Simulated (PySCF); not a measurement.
A run for PySCF: U-TPSSh/def2-TZVPP on I3Nb (SMILES [I][Nb]([I])[I]), 2S+1 = 3, a spin state set in the input, which need not be the lowest. Elements past Kr take the def2 small-core potentials; no spin–orbit coupling.

```python
from pyscf import gto, dft

mol = gto.M(
    atom='''
    Nb    0.05328660   -0.00694737    0.02829607
    I    -2.12650359   -1.46617791   -0.34894930
    I    -0.11364815    2.35006961   -1.17033729
    I     2.12887741   -0.80997905    1.43484636
    ''',
    basis='def2-tzvpp',
    ecp={'I': 'def2-tzvpp', 'Nb': 'def2-tzvpp'},
    charge=0, spin=2, verbose=4, max_memory=1800)
mf = dft.UKS(mol, xc='tpssh').density_fit(auxbasis='def2-universal-jkfit')
mf.grids.level = 4
mf.conv_tol = 1e-9
mf.max_cycle = 150
mf.kernel()
mf.dip_moment()
```

**Question.** What total energy does the run end on?

**Answer.** -949.9505 hartree.
